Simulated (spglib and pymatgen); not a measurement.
# MgGaCu: one structure

```cif
data_Cu8Ga8Mg8
_chemical_formula_sum 'Mg8 Ga8 Cu8'
_space_group_name_H-M_alt 'Amm2'
_space_group_IT_number 38
_space_group_name_Hall 'A 2 -2'
_cell_length_a 8.20374
_cell_length_b 5.15132
_cell_length_c 8.77216
_cell_angle_alpha 90.000
_cell_angle_beta 90.000
_cell_angle_gamma 90.000
loop_
_atom_site_label
_atom_site_type_symbol
_atom_site_symmetry_multiplicity
_atom_site_Wyckoff_symbol
_atom_site_fract_x
_atom_site_fract_y
_atom_site_fract_z
_atom_site_occupancy
Mg1 Mg 4 c 0.32050 0.00000 0.66834 1
Mg2 Mg 4 c 0.20281 0.00000 0.33743 1
Ga1 Ga 2 b 0.50000 0.50000 0.66244 1
Ga2 Ga 4 d 0.00000 0.25145 0.08567 1
Ga3 Ga 2 a 0.00000 0.00000 0.83229 1
Cu1 Cu 4 c 0.24897 0.00000 0.99945 1
Cu2 Cu 4 e 0.50000 0.24731 0.41194 1
```

**Question.** List the strongest reflections for Cu Kα radiation (λ = 1.54184 Å).

**Answer.** Simulated powder pattern, Cu Kα, λ = 1.54184 Å (kinematic, ideal powder, no thermal factors, no anomalous dispersion; the 30 strongest lines at most, above 1 %, up to 2θ = 90°):

| 2θ (°) | d (Å) | I/Imax (%) | hkl |
|---|---|---|---|
| 19.99 | 4.442 | 50 | (011) |
| 20.25 | 4.386 | 22 | (002) |
| 21.67 | 4.102 | 39 | (200) |
| 22.77 | 3.906 | 27 | (111) |
| 22.99 | 3.868 | 12 | (102) |
| 38.67 | 2.329 | 32 | (311) |
| 38.81 | 2.321 | 15 | (302) |
| 41.39 | 2.181 | 38 | (220) |
| 41.79 | 2.161 | 77 | (213) |
| 42.15 | 2.144 | 100 | (122) |
| 42.68 | 2.119 | 43 | (104) |
| 44.16 | 2.051 | 43 | (400) |
| 46.50 | 1.953 | 40 | (222) |
| 46.98 | 1.934 | 24 | (204) |
| 48.91 | 1.862 | 16 | (411)+(313) |
| 49.03 | 1.858 | 7.1 | (402) |
| 53.12 | 1.724 | 27 | (322) |
| 53.57 | 1.711 | 11 | (304) |
| 65.01 | 1.435 | 6.0 | (331) |
| 65.79 | 1.419 | 6.3 | (315) |
| 67.22 | 1.393 | 18 | (233) |
| 68.08 | 1.377 | 7.7 | (206) |
| 71.49 | 1.320 | 24 | (522) |
| 71.86 | 1.314 | 10 | (504) |
| 73.54 | 1.288 | 11 | (040) |
| 74.65 | 1.271 | 22 | (026) |
| 82.92 | 1.164 | 9.7 | (622) |
| 83.28 | 1.160 | 5.9 | (604) |
| 88.94 | 1.100 | 9.3 | (144) |
| 89.96 | 1.091 | 10.0 | (440) |

Structure: Materials Project mp-1222023, relaxed with DFT. (spglib and pymatgen; tolerance 0.01 Å.)
